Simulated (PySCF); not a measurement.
Calculation: PBE0-D3(BJ)/def2-TZVP // PBE0-D3(BJ)/def2-SVP (PySCF). Isolated molecules, 0 K electronic values unless said otherwise. 

Reference species (SMILES): `C[Si]1(c2ccccc2C=C1)C` (neutral, multiplicity 1).

```yaml
LUMO: -1.23 eV
S1 oscillator strength: 0.097
dipole_moment: 0.38 D
```

Changed species: `[CH]1=Cc2cccc[c]2[GaH]1` (E = [GaH]; the reference has E = [Si](C)(C)).

What does the change do to the LUMO, S1 oscillator strength and dipole moment?

the LUMO decreases by 0.91 eV, to -2.14 eV; the S1 oscillator strength decreases by 0.070, to 0.027; the dipole moment drops by 0.09 D, to 0.29 D.
